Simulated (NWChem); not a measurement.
Molecule: CHClFNOSi; SMILES F[Si@H](OC#N)Cl

```xyz
7

N      0.2667    -3.2750    -0.1125
C      0.3708    -2.1352     0.0781
O      0.5179    -0.8810     0.3051
Si    -0.3608     0.3954    -0.3689
F     -1.7667     0.4564     0.3956
Cl     0.7174     2.0529     0.0365
H     -0.5740     0.1534    -1.8027
```
Atoms are numbered in this order, from 1.

Computed with NWChem. Pople sets run with spherical d functions. STO-3G and 3-21G are far too small for this property and stand as cheap habits. Structure relaxed at the PBE0/def2-SVP level. Field at 589 nm.

| level | isotropic polarisability (bohr³) | anisotropy (bohr³) |
|---|---|---|
| B3LYP/STO-3G | 25.0 | 30.0 |
| B3LYP/6-31G* | 44.0 | 34.4 |
| B3LYP/def2-SVP | 43.4 | 32.0 |
| B3LYP/def2-SVPD | [?] | [?] |
| B3LYP/aug-cc-pVDZ | 58.6 | 33.1 |

Some entries are withheld; supply them.


- B3LYP/def2-SVPD, isotropic polarisability (bohr³): 57.9
- B3LYP/def2-SVPD, anisotropy (bohr³): 31.2
